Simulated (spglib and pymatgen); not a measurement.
Simulated powder pattern, Cu Kα1, λ = 1.54056 Å (kinematic, ideal powder, no thermal factors, no anomalous dispersion; the 14 strongest lines at most, above 1 %, up to 2θ = 90°):

```json
[
 {"2θ (°)": "13.10", "I/Imax (%)": "32"},
 {"2θ (°)": "14.93", "I/Imax (%)": "24"},
 {"2θ (°)": "26.39", "I/Imax (%)": "100"},
 {"2θ (°)": "26.60", "I/Imax (%)": "55"},
 {"2θ (°)": "28.34", "I/Imax (%)": "33"},
 {"2θ (°)": "29.19", "I/Imax (%)": "49"},
 {"2θ (°)": "29.51", "I/Imax (%)": "86"},
 {"2θ (°)": "31.11", "I/Imax (%)": "39"},
 {"2θ (°)": "32.37", "I/Imax (%)": "55"},
 {"2θ (°)": "35.12", "I/Imax (%)": "33"},
 {"2θ (°)": "35.51", "I/Imax (%)": "33"},
 {"2θ (°)": "40.04", "I/Imax (%)": "22"},
 {"2θ (°)": "44.42", "I/Imax (%)": "20"},
 {"2θ (°)": "49.93", "I/Imax (%)": "19"}
]
```

### Question
Which structure gives this pattern?
A) Ag2W2O7, P-1 (No. 2), a = 6.2108 Å, b = 7.2368 Å, c = 7.8089 Å, α = 73.10°, β = 87.44°, γ = 76.94°
B) Bi2WO6, Aea2 (No. 41), a = 5.4871 Å, b = 16.5525 Å, c = 5.4934 Å, α = β = γ = 90.00°
C) Y6WO12, R-3, hexagonal axes (No. 148), a = b = 9.7698 Å, c = 9.3214 Å, α = β = 90.00°, γ = 120.00°
D) AgSbO3, Fd-3m, origin choice 1 (No. 227), a = b = c = 10.2814 Å, α = β = γ = 90.00°

### Answer
A, Ag2W2O7, P-1 (No. 2), a = 6.2108 Å, b = 7.2368 Å, c = 7.8089 Å, α = 73.10°, β = 87.44°, γ = 76.94°

Other candidates: AgSbO3, DFT-relaxed, Materials Project mp-540872; Y6WO12, DFT-relaxed, Materials Project mp-19005; Bi2WO6, DFT-relaxed, Materials Project mp-23329.

Coordinates from mp-32537 of the Materials Project (computed, not measured). Analysis: spglib and pymatgen, 0.01 Å.
